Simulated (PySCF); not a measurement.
Zn(Br)(GeH3) (BrGeH3Zn), SMILES [GeH3][Zn][Br]. Atoms are numbered in the order given.

```xyz
6

Zn     0.0000     0.0000    -0.0567
Br     0.0000     0.0000    -2.3214
Ge     0.0000     0.0000     2.3217
H     -1.2531     0.7235     2.8855
H      0.0000    -1.4469     2.8855
H      1.2531     0.7235     2.8855
```

Coordinates come from a PBE-D3(BJ)/def2-SVP optimisation.

Method: PBE/def2-TZVPD in PySCF.

Symmetry labels are those of the subgroup Cs that the program uses (full group C3v).

Computed valence orbital energies around the gap with their symmetry:
```tsv
orbital	symmetry	energy (eV)
HOMO−7	A'	-12.40
HOMO−6	A"	-12.40
HOMO−5	A'	-8.97
HOMO−4	A'	-8.54
HOMO−3	A"	-8.54
HOMO−2	A'	-7.16
HOMO−1	A'	-7.05
HOMO	A"	-7.05
LUMO	A'	-1.89
LUMO+1	A'	-1.81
LUMO+2	A"	-1.81
LUMO+3	A'	-0.26
```
